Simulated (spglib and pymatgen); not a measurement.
Total pair distribution g(r) of the ideal crystal, all pairs weighted alike, broadened by a Gaussian of σ = 0.08 Å:

```csv
r (Å),g(r)
2.5,0.00
2.6,0.08
2.7,0.82
2.8,1.75
2.9,0.86
3.0,0.86
3.1,2.21
3.2,3.79
3.3,3.09
3.4,0.97
3.5,1.04
3.6,0.85
3.7,0.91
3.8,2.87
3.9,3.20
4.0,1.71
4.1,0.48
4.2,0.04
4.3,0.00
4.4,0.00
4.5,0.00
4.6,0.02
4.7,0.32
4.8,1.10
4.9,0.80
5.0,0.14
5.1,0.29
5.2,0.75
5.3,0.50
5.4,0.46
5.5,0.66
5.6,1.10
5.7,1.78
5.8,1.98
5.9,2.07
6.0,2.64
```

Q: Which structure gives this pair distribution?
A. Er2PbSe4, Pnma (No. 62), a = 12.5675 Å, b = 4.1124 Å, c = 14.9434 Å, α = β = γ = 90.00°
B. Er5CuPb3, P6₃/mcm (No. 193), a = b = 9.0318 Å, c = 6.6119 Å, α = β = 90.00°, γ = 120.00°
C. Er2CuGe6, Amm2 (No. 38), a = 4.0838 Å, b = 4.0502 Å, c = 21.2959 Å, α = β = γ = 90.00°

A: B, Er5CuPb3, P6₃/mcm (No. 193), a = b = 9.0318 Å, c = 6.6119 Å, α = β = 90.00°, γ = 120.00°

Other candidates: Er2PbSe4, DFT-relaxed, Materials Project mp-569786; Er2CuGe6, DFT-relaxed, Materials Project mp-1080743.

Structure: Materials Project mp-1213285, relaxed with DFT. Worked out with spglib and pymatgen to 0.01 Å.
